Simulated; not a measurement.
# Al2SeTe bilayer (AB) in a perpendicular field

Wanted: the out-of-plane response of the Al2SeTe bilayer (AB). A positive field points along +c.

Program: an electronic-structure code. Level of theory: plane-wave DFT, PBE-D3(BJ), built-in PAW. Results are calculated unless marked as measured.

## 1. Set-up

The cell holds 8 atoms: 2 Te, 4 Al and 2 Se. Cell: a = 3.947 Å, b = 3.947 Å, c = 55.771 Å, α = 90.0°, β = 90.0°, γ = 120.0°. Regions: layer 1: Al2SeTe, 4 atoms (1 Te, 2 Al and 1 Se); layer 2: Al2SeTe, 4 atoms (1 Te, 2 Al and 1 Se). Vacuum lies along c.

## 2. Relaxation

The starting cell is a guess, so the in-plane lattice and the atoms are relaxed first, with the slab cut off from its images along the normal.

File input.yaml:

```yaml
crystal:
  lattice:
    - [3.9468, 0.0, 0.0]
    - [-1.9734, 3.4180290637, 0.0]
    - [0.0, 0.0, 55.7710329588]
  atoms:
    - { symbol: Te, position: [0.3333333333, 0.6666666667, 0.3890908748] }
    - { symbol: Al, position: [0.0, 0.0, 0.4122759302] }
    - { symbol: Al, position: [0.0, 0.0, 0.4556676314] }
    - { symbol: Se, position: [0.3333333333, 0.6666666667, 0.4713112719] }
    - { symbol: Te, position: [0.6666666667, 0.3333333333, 0.5286887281] }
    - { symbol: Al, position: [0.3333333333, 0.6666666667, 0.5518737835] }
    - { symbol: Al, position: [0.3333333333, 0.6666666667, 0.5952654848] }
    - { symbol: Se, position: [0.6666666667, 0.3333333333, 0.6109091252] }
  periodic: [true, true, false]
kpoints:
  mp_grid: { grid: [12, 12, 1] }
hamiltonian:
  xc: pbe
  dispersion: d3bj
scf:
  occupations: { method: fermi_dirac, width: 0.05 }
  convergence: { dr2_threshold: 1.0e-09 }
relax:
  f_tol: 0.004
  max_steps: 90
  cell: {}
output:
  write_potential: true
  write_density: true
  volumetric_format: npy
```

Started as:

```bash
$ dft run input.yaml --threads 4 --pin off --max-ram 6144MiB --backend cpu --events-out ev --progress --plain --runs-dir out
```

Numbers of over 12 decimals in the logs are rounded to 6 here.

The program printed:

```text
Warning: relax.cell: scf.convergence.dr2_threshold = 1e-9 eV is looser than the 1.59851940202e-10 eV advised for a relaxation that steers and ends on the stress (1e-10 eV for each atom of the cell: 8, times the square of relax.cell.stress_2d_tol = 0.05 N/m over 22.4 Å (the atoms' height at the walk's start and 5 Å past either face), 2.235e-2 GPa, over a crystal's default 0.05). What an SCF threshold leaves in a stress goes as its square root, and in the free energy as the threshold itself, and one threshold admits the most on a small cell: [figures from the program's tests cut] Set scf.convergence.dr2_threshold to 1.59851940202e-10 eV or tighter. [rest of the remark cut]
Engine: dft, x86_64-unknown-linux-gnu
Pseudopotentials: kind: paw
Pseudopotential: Te, paw, valence charge 16, recommended cutoff 420 eV (normal), Te.paw
Pseudopotential: Al, paw, valence charge 3, recommended cutoff 420 eV (normal), Al.paw
Pseudopotential: Se, paw, valence charge 16, recommended cutoff 420 eV (normal), Se.paw
Functional definition: PBE
  parameter kappa = 0.804
  parameter beta = 0.066725
  exchange = pbe_x(kappa = kappa, mu = beta*pi^2/3)
  correlation = pbe_c(beta = beta)
Crystal: 8 atoms, lattice volume = 752.367 Å³
Basis set: ecut = 420 eV, 14899 PW (Γ), exchange–correlation on 54×54×750 points (8 copies of the dense FFT grid, shifted against one another)
Bands: 46, of which v1, the nominal top of the filled ones, is band 38 counted from 1 (37 counted from 0)
Symmetry: 6 space group operations
Space group: P3m1 (ITA 156), of the structure as read, at distance tolerance 9.1e-5 Å
k-points: 19 of 144 (time reversal used)
Non-local potential: Te, projectors of the file, l = 0: 2, l = 1: 2, l = 2: 2, l = 3: 2
Non-local potential: Al, projectors of the file, l = 0: 2, l = 1: 2, l = 2: 1
Non-local potential: Se, projectors of the file, l = 0: 2, l = 1: 2, l = 2: 3, l = 3: 1
PAW form: soft (Blöchl's): semilocal exchange-correlation on the pseudo side does not see the compensation charge
PAW one-centre angular grid: Te, 590 points (default); XC on 64 Gauss nodes
PAW one-centre angular grid: Al, 110 points (default); XC on 64 Gauss nodes
PAW one-centre angular grid: Se, 590 points (default); XC on 64 Gauss nodes
Initial density: superposition of atomic densities (neutral atoms: chi_scale 0, normalization atom), corrected by the library's trained network
Initial wavefunctions: pseudopotential atomic-orbital guess
Functional: x = pbe(κ = 0.804, μ = 0.219515), c = pbe(β = 0.066725)
SCF iter   1: F=—  HF=-27053.866598 eV  |F-HF|=—  |Δ(HF+E_count)|=         —  Δρ=1.15e-3  dr2=1.75e-1  ethr=1.77e-3  ⟨swp⟩=15.6  Hψ=5393  notcnv=0  defer=2
preconditioner: auto → Resta (q_TF=auto, 1.862 Å⁻¹)  ε∞=1.9  [insulator: Δε(μ)=0.819 eV  Ē_g=8.430 eV  σ=0.050 eV  W_gap=1.00  n_scr=62 (ndim 8)  ℏωp=8.1 eV  f_vac=0.706  D(μ)=0.00/eV (n_scr^D=0)  ε∞_Penn≈1.9  vacuum switching on, ρ_ref=5.2e-3 e/Å³]
SCF iter   2: F=—  HF=-27053.866219 eV  |F-HF|=—  |Δ(HF+E_count)|=   3.79e-4  Δρ=1.35e-3  dr2=2.24e-1  ethr=2.31e-4  ⟨swp⟩=5.2  Hψ=1778  notcnv=0  defer=40
SCF iter   3: F=—  HF=-27053.840964 eV  |F-HF|=—  |Δ(HF+E_count)|=   2.53e-2  Δρ=4.77e-4  dr2=2.36e-3  ethr=2.31e-4  ⟨swp⟩=5.1  Hψ=1790  notcnv=0  defer=38
SCF iter   4: F=—  HF=-27053.840982 eV  |F-HF|=—  |Δ(HF+E_count)|=   1.79e-5  Δρ=2.09e-4  dr2=8.09e-4  ethr=3.11e-6  ⟨swp⟩=3.5  Hψ=1659  notcnv=0  defer=35
SCF iter   5: F=—  HF=-27053.841280 eV  |F-HF|=—  |Δ(HF+E_count)|=   2.99e-4  Δρ=9.73e-5  dr2=4.31e-4  ethr=1.06e-6  ⟨swp⟩=2.8  Hψ=1250  notcnv=0  defer=35
SCF iter   6: F=—  HF=-27053.841289 eV  |F-HF|=—  |Δ(HF+E_count)|=   9.01e-6  Δρ=4.02e-5  dr2=3.28e-5  ethr=5.67e-7  ⟨swp⟩=2.4  Hψ=1089  notcnv=0  defer=35
SCF iter   7: F=—  HF=-27053.841229 eV  |F-HF|=—  |Δ(HF+E_count)|=   6.00e-5  Δρ=1.50e-5  dr2=2.26e-6  ethr=4.32e-8  ⟨swp⟩=3.1  Hψ=1449  notcnv=0  defer=35
SCF iter   8: F=—  HF=-27053.841217 eV  |F-HF|=—  |Δ(HF+E_count)|=   1.20e-5  Δρ=4.47e-6  dr2=4.18e-7  ethr=2.97e-9  ⟨swp⟩=3.0  Hψ=1478  notcnv=0  defer=35
SCF iter   9: F=—  HF=-27053.841218 eV  |F-HF|=—  |Δ(HF+E_count)|=   3.36e-7  Δρ=1.36e-6  dr2=2.10e-8  ethr=5.49e-10  ⟨swp⟩=3.3  Hψ=1524  notcnv=0  defer=35
SCF iter  10: F=—  HF=-27053.841218 eV  |F-HF|=—  |Δ(HF+E_count)|=   3.20e-8  Δρ=4.16e-7  dr2=2.91e-9  ethr=2.76e-11  ⟨swp⟩=2.8  Hψ=1453  notcnv=0  defer=35
SCF iter  11: F=—  HF=-27053.841218 eV  |F-HF|=—  |Δ(HF+E_count)|=   4.27e-9  Δρ=1.97e-7  dr2=1.39e-9  ethr=1.32e-12  ⟨swp⟩=11.9  Hψ=5930  notcnv=0
SCF iter  12: F=-27053.841218 eV  HF=-27053.841218 eV  |F-HF|=5.53e-10  |Δ(HF+E_count)|=   1.27e-9  Δρ=6.39e-8  dr2=3.57e-11  ethr=1.32e-12  ⟨swp⟩=9.9  Hψ=5036  notcnv=0
SCF 1 converged in 12 iterations: F = -27053.841218 eV  dr2 = 3.57e-11
  greatest PAW one-centre occupation: 1.000 electrons in one spin orbital (limit 2), on the Se atom at site 3 (counted from 0), in its partial waves of l = 2
relax step   1: F+E_penalty+E_count = -27053.84121755 eV  Δ(F+E_penalty+E_count) = +0.000e0 eV  max|allowed force component| = 1.124e0 eV/Å  Δτ_max = 0.0000 Å  P = +2.796 N/m  Ω = 752.367 Å³  fix = [c, alpha, beta]  reactions: c +0.000 N/m  (12 SCF iters, accepted)
Crystal: 8 atoms, lattice volume = 748.456 Å³
Basis set: ecut = 420 eV, 14827 PW (Γ), exchange–correlation on 54×54×750 points (8 copies of the dense FFT grid, shifted against one another)
Initial density: handed on by an earlier stage of this run
Initial wavefunctions: those handed on with the density
iter 1 solved again at ethr=2.29e-4 eV; its pass at ethr=3.10e-3 eV (dr2=1.74e-1 eV) is discarded
SCF iter   1: F=—  HF=-27054.207863 eV  |F-HF|=—  |Δ(HF+E_count)|=         —  Δρ=3.47e-3  dr2=1.77e-1  ethr=2.29e-4  ⟨swp⟩=2.7  Hψ=5707  notcnv=0
preconditioner: auto → Resta (q_TF=auto, 1.864 Å⁻¹)  ε∞=2.0  [insulator: Δε(μ)=1.028 eV  Ē_g=8.312 eV  σ=0.050 eV  W_gap=1.00  n_scr=62 (ndim 8)  ℏωp=8.1 eV  f_vac=0.700  D(μ)=0.00/eV (n_scr^D=0)  ε∞_Penn≈2.0  vacuum switching on, ρ_ref=5.0e-3 e/Å³]
SCF iter   2: F=—  HF=-27054.179312 eV  |F-HF|=—  |Δ(HF+E_count)|=   2.86e-2  Δρ=1.71e-3  dr2=4.12e-2  ethr=2.29e-4  ⟨swp⟩=5.1  Hψ=1826  notcnv=0  defer=11
SCF iter   3: F=—  HF=-27054.174559 eV  |F-HF|=—  |Δ(HF+E_count)|=   4.75e-3  Δρ=9.36e-4  dr2=1.79e-2  ethr=5.42e-5  ⟨swp⟩=3.6  Hψ=1703  notcnv=0  defer=41
SCF iter   4: F=—  HF=-27054.174379 eV  |F-HF|=—  |Δ(HF+E_count)|=   1.79e-4  Δρ=5.71e-4  dr2=1.17e-2  ethr=2.36e-5  ⟨swp⟩=3.3  Hψ=1509  notcnv=0  defer=41
SCF iter   5: F=—  HF=-27054.173195 eV  |F-HF|=—  |Δ(HF+E_count)|=   1.18e-3  Δρ=2.18e-4  dr2=8.27e-4  ethr=1.54e-5  ⟨swp⟩=2.3  Hψ=1194  notcnv=0  defer=40
[...]
SCF iter  10: F=—  HF=-27054.232631 eV  |F-HF|=—  |Δ(HF+E_count)|=   5.88e-8  Δρ=9.20e-7  dr2=1.83e-8  ethr=1.42e-10  ⟨swp⟩=3.0  Hψ=1367  notcnv=0  defer=39
SCF iter  11: F=—  HF=-27054.232631 eV  |F-HF|=—  |Δ(HF+E_count)|=   9.63e-9  Δρ=3.18e-7  dr2=1.09e-9  ethr=2.41e-11  ⟨swp⟩=3.0  Hψ=1370  notcnv=0  defer=39
SCF iter  12: F=-27054.232631 eV  HF=-27054.232631 eV  |F-HF|=3.13e-10  |Δ(HF+E_count)|=   2.29e-9  Δρ=8.40e-8  dr2=9.72e-11  ethr=1.32e-12  ⟨swp⟩=10.6  Hψ=5479  notcnv=0
SCF 3 converged in 12 iterations: F = -27054.232631 eV  dr2 = 9.72e-11
relax step   3: F+E_penalty+E_count = -27054.23263082 eV  Δ(F+E_penalty+E_count) = -5.955e-2 eV  max|allowed force component| = 1.948e-1 eV/Å  Δτ_max = 0.1912 Å  P = -1.004 N/m  Ω = 745.735 Å³  energy of the carried Pulay correction = +3.146e-4 eV  fix = [c, alpha, beta]  reactions: c -0.000 N/m  (12 SCF iters, accepted)
[...]
relax step   4: F+E_penalty+E_count = -27054.24520631 eV  Δ(F+E_penalty+E_count) = -1.258e-2 eV  max|allowed force component| = 1.200e-1 eV/Å  Δτ_max = 0.0815 Å  P = -0.633 N/m  Ω = 740.619 Å³  energy of the carried Pulay correction = +5.592e-4 eV  fix = [c, alpha, beta]  reactions: c -0.000 N/m  (11 SCF iters, accepted)
[...]
relax step   5: F+E_penalty+E_count = -27054.24915086 eV  Δ(F+E_penalty+E_count) = -3.945e-3 eV  max|allowed force component| = 3.341e-2 eV/Å  Δτ_max = 0.0568 Å  P = -0.066 N/m  Ω = 735.342 Å³  energy of the carried Pulay correction = +8.132e-4 eV  fix = [c, alpha, beta]  reactions: c -0.000 N/m  (11 SCF iters, accepted)
[...]
relax step   6: F+E_penalty+E_count = -27054.24887424 eV  Δ(F+E_penalty+E_count) = +2.766e-4 eV  max|allowed force component| = 7.449e-2 eV/Å  Δτ_max = 0.0085 Å  P = +0.119 N/m  Ω = 734.628 Å³  energy of the carried Pulay correction = +8.477e-4 eV  fix = [c, alpha, beta]  (9 SCF iters, rejected (line search))
[...]
relax step   7: F+E_penalty+E_count = -27054.24927277 eV  Δ(F+E_penalty+E_count) = -1.219e-4 eV  max|allowed force component| = 2.336e-4 eV/Å  Δτ_max = 0.0031 Å  P = -0.002 N/m  Ω = 735.019 Å³  energy of the carried Pulay correction = +8.288e-4 eV  fix = [c, alpha, beta]  reactions: c -0.000 N/m  (8 SCF iters, accepted)
Initial wavefunctions: pseudopotential atomic-orbital guess (no wavefunctions were taken with the density)
iter 1 solved again at ethr=9.18e-7 eV; its pass at ethr=3.10e-3 eV (dr2=6.98e-4 eV) is discarded
SCF iter   1: F=—  HF=-27054.248631 eV  |F-HF|=—  |Δ(HF+E_count)|=         —  Δρ=8.74e-6  dr2=1.17e-7  ethr=9.18e-7  ⟨swp⟩=5.3  Hψ=8237  notcnv=0
eigensolver tolerance schedule: the retry pair's looser diagonalisation over-reported the residual by 5956.49 of it (diagonalisation noise at an unbounded share of the residual, at the tolerance the schedule requests for it); recorded, not acted on — ethr = c·dr2/N_el stays at c = 1.0e-1
preconditioner: auto → Resta (q_TF=auto, 1.869 Å⁻¹)  ε∞=2.0  [insulator: Δε(μ)=1.351 eV  Ē_g=8.272 eV  σ=0.050 eV  W_gap=1.00  n_scr=50 (ndim 8)  ℏωp=8.2 eV  f_vac=0.690  D(μ)=0.00/eV (n_scr^D=0)  ε∞_Penn≈2.0  vacuum switching on, ρ_ref=5.0e-3 e/Å³]
SCF iter   2: F=—  HF=-27054.248532 eV  |F-HF|=—  |Δ(HF+E_count)|=   9.95e-5  Δρ=4.34e-6  dr2=8.39e-8  ethr=1.54e-10  ⟨swp⟩=5.3  Hψ=2845  notcnv=0
SCF iter   3: F=—  HF=-27054.248532 eV  |F-HF|=—  |Δ(HF+E_count)|=   1.52e-7  Δρ=2.08e-6  dr2=6.66e-8  ethr=1.10e-10  ⟨swp⟩=3.5  Hψ=1712  notcnv=0
SCF iter   4: F=—  HF=-27054.248532 eV  |F-HF|=—  |Δ(HF+E_count)|=   2.94e-8  Δρ=8.11e-7  dr2=1.58e-8  ethr=8.76e-11  ⟨swp⟩=2.1  Hψ=1016  notcnv=0
SCF iter   5: F=-27054.248532 eV  HF=-27054.248532 eV  |F-HF|=1.17e-9  |Δ(HF+E_count)|=   2.82e-9  Δρ=4.12e-7  dr2=6.71e-10  ethr=1.32e-12  ⟨swp⟩=15.5  Hψ=7152  notcnv=0
SCF 8 converged in 5 iterations: F = -27054.248532 eV  dr2 = 6.71e-10
relax step   8: F+E_penalty+E_count = -27054.24853173 eV  Δ(F+E_penalty+E_count) = +7.410e-4 eV  max|allowed force component| = 2.274e-4 eV/Å  Δτ_max = 0.0000 Å  P = -0.010 N/m  Ω = 735.019 Å³  fix = [c, alpha, beta]  reactions: c -0.000 N/m  stress off target by 1.00e-2 N/m on what of the cell is left free  SCF on the basis re-selected at this cell (its energy is not comparable with the rows above)  (5 SCF iters)
basis re-selected at this cell: Δ(F+E_penalty+E_count) = +7.410e-4 eV, ΔP = -0.008 N/m vs the last step (what re-selecting the basis moved, of the pressure what is left beyond the Pulay correction that the steps carried, after the strain that the cell walked since its last selection, with what the two solves' SCF thresholds leave and, on support functions, any second-order correction that the steps lacked; it is no m [...]
SCF converged after 5 iterations
Free energy (F): -27054.248532 eV
Harris-Foulkes:  -27054.248532 eV  (|F-HF|=1.17e-9)
Internal energy: -27054.248532 eV  (E = F + TS)
E sigma→0 (E₀):  -27054.248532 eV
Entropy (-TS):   -0.000000 eV (-0.000 meV/atom)
Fermi energy:    -4.531641 eV
--- Per-component energies (eV) ---
  E_band       = -2241.299808
  E_kinetic    = 686.875770
  E_local      = -342221.097865  (includes V_loc(G=0)·N_el)
  E_nonlocal   = -1769.377818
  E_hartree    = 170958.746013
  E_xc         = -613.949928
  E_vxc        = -517.695316  (∫ρ·V_xc dr)
  E_paw        = -15017.271290  (= ΣΔE_a)
  E_vpaw       = -337.495599  (= ΣTr[D̂ρ^β])
  E_aug_tail   = -0.001578  (compensation charges beyond the density's cutoff)
  E_ewald      = 160923.921255
  E_disp       = -2.093092  (pairwise vdW)
  E_smearing   = -0.000000  (= −TS)
  E_closure    = -0.000000  (closes the sum)
  Σ components = -27054.248532   (vs F -27054.248532, Δ=0.00e0)
--- Forces (eV/Å), atoms counted from 1 ---
  atom   1  Te    -0.00000000     0.00000000     0.00014922
  atom   2  Al    -0.00000000    -0.00000000     0.00003630
  atom   3  Al    -0.00000000    -0.00000000     0.00008487
  atom   4  Se     0.00000000     0.00000000     0.00022817
  atom   5  Te    -0.00000000     0.00000000    -0.00007252
  atom   6  Al    -0.00000000    -0.00000000    -0.00008040
  atom   7  Al    -0.00000000    -0.00000000    -0.00021703
  atom   8  Se     0.00000000     0.00000000    -0.00012269
  max |Σ_I F_I| component: 5.92e-6 eV/Å
--- 2D stress c σ (N/m, compression-positive) ---
       -0.010017      -0.000000      -0.000000
       -0.000000      -0.010017       0.000000
       -0.000000       0.000000      -0.000000
  P = ½ c Tr σ = -0.0100 N/m
--- Band table (eV; the first three rows and the last of 19) ---
  k-point 0: bands = [... 34 lower, -5.3169, -5.3144, -5.2212, -5.2212, -3.4377, -3.1097, -1.7433, -1.5375, ... 4 higher]
  k-point 1: bands = [... 34 lower, -5.6868, -5.4540, -5.3570, -5.2671, -3.0285, -2.7533, -1.6432, -1.5031, ... 4 higher]
  k-point 2: bands = [... 34 lower, -5.7969, -5.7794, -5.6800, -5.3111, -2.6315, -2.4250, -2.0827, -1.8581, ... 4 higher]
  k-point 18: bands = [... 34 lower, -6.9352, -6.8361, -6.7860, -6.6236, -3.6758, -3.5852, -2.0030, -1.9661, ... 4 higher]
  the weakly bound empty levels are not read free of the cell's end (no_gap_told)
--- Relaxed structure (7 steps of the walk, 6 accepted, 1 SCFs on fresh bases) ---
  F+E_penalty+E_count = -27054.24853173 eV   max|allowed force component| = 2.274e-4 eV/Å   (the final SCF, on the basis selected at the relaxed cell)
  cell:  # Å, volume = 735.0190 Å³
    - [3.901033, 0, 0]
    - [-1.950516, 3.378394, 0]
    - [0, 0, 55.7710329588]
  atoms:
    - { symbol: Te, position: [0.333333, 0.666667, 0.381077] }
    - { symbol: Al, position: [-3.061436080553974e-17, -3.238150488543893e-17, 0.405591] }
    - { symbol: Al, position: [-2.6277489030188733e-17, -3.238150488543892e-17, 0.451376] }
    - { symbol: Se, position: [0.333333, 0.666667, 0.470980] }
    - { symbol: Te, position: [0.666667, 0.333333, 0.530334] }
    - { symbol: Al, position: [0.333333, 0.666667, 0.554833] }
    - { symbol: Al, position: [0.333333, 0.666667, 0.600632] }
    - { symbol: Se, position: [0.666667, 0.333333, 0.620261] }
```

Wall time 1.9 min (4 threads of Intel Xeon Platinum 8375C at 2.90GHz (Ice Lake), shared host); peak memory 1.5 GiB; 7.2 min of CPU time.

Step by step:

```tsv
step	energy less that of the first step (eV)	largest force component (eV/Å)	volume (Å³)
1	0.0000	1.1237	752.37
2	-0.3319	0.3600	748.46
3	-0.3914	0.1948	745.74
4	-0.4040	0.1200	740.62
5	-0.4079	0.0334	735.34
6	-0.4077	0.0745	734.63
7	-0.4081	0.0002	735.02
8*	-0.4073	0.0002	735.02
```

Relaxation steps marked * repeat the geometry before them on a plane-wave basis chosen anew for their cell, so energy and pressure can jump there. Relaxation step 6 was tried and not accepted.

Forces are held to the 6 operations that the run works with; a distortion that breaks them can't arise in this run.

```tsv
cell as run	before	after	change
a (Å)	3.947	3.901	-1.2 %
b (Å)	3.947	3.901	-1.2 %
```

The atoms that moved most (Å, along periodic axes as changes of fractional coordinates times the final cell, across vacuum about the mean position):

```tsv
atom	dx	dy	dz	length
Se8	0.000	0.000	0.522	0.522
Te1	0.000	0.000	-0.447	0.447
Al2	0.000	0.000	-0.373	0.373
Al7	0.000	0.000	0.299	0.299
Al3	0.000	0.000	-0.239	0.239
Al6	0.000	0.000	0.165	0.165
Te5	0.000	0.000	0.092	0.092
Se4	0.000	0.000	-0.018	0.018
```

Final coordinates:

```cif
data_structure
_symmetry_space_group_name_H-M 'P 1'
_symmetry_Int_Tables_number 1
_cell_length_a 3.9010
_cell_length_b 3.9010
_cell_length_c 55.7710
_cell_angle_alpha 90.000
_cell_angle_beta 90.000
_cell_angle_gamma 120.000
_cell_volume 735.02
loop_
_atom_site_label
_atom_site_type_symbol
_atom_site_fract_x
_atom_site_fract_y
_atom_site_fract_z
_atom_site_occupancy
Te1 Te 0.33333 0.66667 0.38108 1
Al2 Al 0.00000 0.00000 0.40559 1
Al3 Al 0.00000 0.00000 0.45138 1
Se4 Se 0.33333 0.66667 0.47098 1
Te5 Te 0.66667 0.33333 0.53033 1
Al6 Al 0.33333 0.66667 0.55483 1
Al7 Al 0.33333 0.66667 0.60063 1
Se8 Se 0.66667 0.33333 0.62026 1
```

The lattice constant a goes from 3.947 to 3.901 Å.

(Continued in part 2 of 3.)

[Logs are printed without paths, hosts, clocks, repeated set-up lines and the standing remarks that a program may print on its own settings, such as how far it seeks lower states.]

[Hosts, paths, dates, database ids (printed as entryN), source tags and the programs' standing remarks are cut or masked in the printed files.]

[Maps of the electrostatic potential energy from the program leave out the sawtooth potential of an applied field or a dipole correction, so their vacuum need not be flat; planar profiles and work functions include it.]
